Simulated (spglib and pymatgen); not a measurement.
## CaYbInSe4 structure problem

This cell was written in a non-standard basis with a shifted origin.

```cif
data_Ca4In4Se16Yb4
_chemical_formula_sum 'Ca4 In4 Se16 Yb4'
_space_group_name_H-M_alt 'P 1'
_space_group_IT_number 1
_cell_length_a 10.91520
_cell_length_b 16.15663
_cell_length_c 8.32110
_cell_angle_alpha 90.000
_cell_angle_beta 40.329
_cell_angle_gamma 106.437
loop_
_space_group_symop_operation_xyz
  'x, y, z'
loop_
_atom_site_label
_atom_site_type_symbol
_atom_site_fract_x
_atom_site_fract_y
_atom_site_fract_z
_atom_site_occupancy
Ca1 Ca 0.90766 0.56625 0.70534 1
Ca2 Ca 0.90002 0.06625 0.71298 1
Ca3 Ca 0.36798 0.03421 0.74502 1
Ca4 Ca 0.37562 0.53421 0.73738 1
In1 In 0.31568 0.38785 0.29732 1
In2 In 0.14044 0.71261 0.97256 1
In3 In 0.95996 0.21261 0.15304 1
In4 In 0.13520 0.88785 0.47780 1
Se1 Se 0.23343 0.63335 0.12221 1
Se2 Se 0.04221 0.96711 0.81343 1
Se3 Se 0.32225 0.20976 0.79075 1
Se4 Se 0.70845 0.13335 0.16191 1
Se5 Se 0.04221 0.96711 0.32815 1
Se6 Se 0.23343 0.63335 0.63693 1
Se7 Se 0.56719 0.46711 0.28845 1
Se8 Se 0.95339 0.39070 0.65961 1
Se9 Se 0.80787 0.72434 0.80513 1
Se10 Se 0.50319 0.89070 0.10981 1
Se11 Se 0.95965 0.37612 0.15335 1
Se12 Se 0.70845 0.13335 0.64719 1
Se13 Se 0.77245 0.70976 0.34055 1
Se14 Se 0.46777 0.87612 0.64523 1
Se15 Se 0.56719 0.46711 0.80317 1
Se16 Se 0.31599 0.22434 0.29701 1
Yb1 Yb 0.63782 0.80023 0.72518 1
Yb2 Yb 0.63782 0.30023 0.22518 1
Yb3 Yb 0.63782 0.30023 0.72518 1
Yb4 Yb 0.63782 0.80023 0.22518 1
```

Q: Determine the space group and list the independent atoms.

A: Orthorhombic, point group mmm, Pearson symbol oP28; the primitive cell holds 28 atoms. Sites, in one of the equivalent choices of origin:

Space group Pnma (No. 62); a = 14.531 Å, b = 8.321 Å, c = 7.064 Å, α = 90.00°, β = 90.00°, γ = 90.00°

```
atom  site  symmetry       x       y       z
----  ----  --------  ------  ------  ------
Ca      4c       .m.  0.2340  0.7500  0.4962
Yb      4a        -1  0.0000  0.0000  0.0000
In      4c       .m.  0.0876  0.2500  0.4098
Se      4c       .m.  0.0905  0.2500  0.7749
Se      4c       .m.  0.4241  0.2500  0.2541
Se      8d         1  0.1669  0.0074  0.2375
```

Structure: Materials Project mp-541276, relaxed with DFT. (spglib and pymatgen; tolerance 0.01 Å.)
